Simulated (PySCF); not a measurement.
Gas-phase reaction: ZrCl4.H2O → ZrCl4 + O + 2 H

Energies from PySCF (xtb for GFN2), thermal terms from the rigid-rotor harmonic-oscillator model, ideal gas at 1 bar. † marks an energy on the PBE0/def2-TZVP geometry and frequencies; other levels use their own. MP2 freezes the core. Open shells (unrestricted): O (multiplicity 3, electronic degeneracy 9), H (multiplicity 2); the rest are closed-shell singlets. GFN2 has no spin-polarisation term. Spin-orbit splitting is ignored; it lowers the true energy and changes the entropy of O. Zr: scalar-relativistic def2 core potential, no spin-orbit coupling. Adducts (ZrCl4.H2O) have no counterpoise correction, and HF, PBE, BLYP, B3LYP and PBE0 lack dispersion. ZrCl4.H2O: computed as isolated molecules; such fragments, hydroxides, amides, oligomers or adducts are transient or little studied in the gas. MP2 isn't extrapolated to the basis-set limit; its ΔH°(298 K) is 937.2 kJ in def2-SVP and 982.5 kJ in def2-TZVPP. The harmonic model lacks anharmonicity and excited electronic states, which grow with temperature; levels with a mode under 35 cm⁻¹ are left out. Soft modes under 120 cm⁻¹ make the harmonic entropy rough for ZrCl4.H2O, ZrCl4.

ΔH° and ΔS° at 298 K: GFN2-xTB 1469 kJ, 314 J/K; M06-2X/def2-TZVP† 981 kJ, 317 J/K; MP2/def2-TZVPP† 983 kJ, 317 J/K.

**Question.** With the heat capacities included, give log10 K (1 bar) at 500, 600, 1000, 1400, 1800 K from GFN2-xTB, M06-2X/def2-TZVP†, MP2/def2-TZVPP†.

**Answer.** 
```csv
T (K),GFN2-xTB,M06-2X/def2-TZVP†,MP2/def2-TZVPP†
500,-137.0,-85.8,-86.0
600,-111.4,-68.7,-68.8
1000,-60.0,-34.3,-34.4
1400,-38.0,-19.5,-19.6
1800,-25.8,-11.3,-11.4
```
